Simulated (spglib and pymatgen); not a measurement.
Simulated powder pattern, Cu Kα, λ = 1.54184 Å (kinematic, ideal powder, no thermal factors, no anomalous dispersion; the 14 strongest lines at most, above 1 %, up to 2θ = 90°):

```tsv
2θ (°)	I/Imax (%)
15.66	26
30.24	15
31.62	100
36.68	31
40.10	18
48.25	9.4
52.84	46
55.47	8.5
62.90	41
66.04	9.6
74.34	4.4
77.99	6.6
86.59	17
89.42	14
```

Q: To which candidate does the pattern belong?
A. Tm6ReO12, R-3, hexagonal axes (No. 148), a = b = 9.6158 Å, c = 9.1273 Å, α = β = 90.00°, γ = 120.00°
B. TmMnO3, Pnma (No. 62), a = 5.8124 Å, b = 7.4539 Å, c = 5.2708 Å, α = β = γ = 90.00°
C. TmMnB4, Pbam (No. 55), a = 5.8971 Å, b = 11.4143 Å, c = 3.3460 Å, α = β = γ = 90.00°
D. Tm2Mn2O7, Fd-3m, origin choice 1 (No. 227), a = b = c = 9.8008 Å, α = β = γ = 90.00°

A: D, Tm2Mn2O7, Fd-3m, origin choice 1 (No. 227), a = b = c = 9.8008 Å, α = β = γ = 90.00°

Other candidates: Tm6ReO12, DFT-relaxed, Materials Project mp-10342; TmMnO3, DFT-relaxed, Materials Project mp-554270; TmMnB4, DFT-relaxed, Materials Project mp-1207706.

Structure: Materials Project mp-755041, relaxed with DFT. (spglib and pymatgen; tolerance 0.01 Å.)
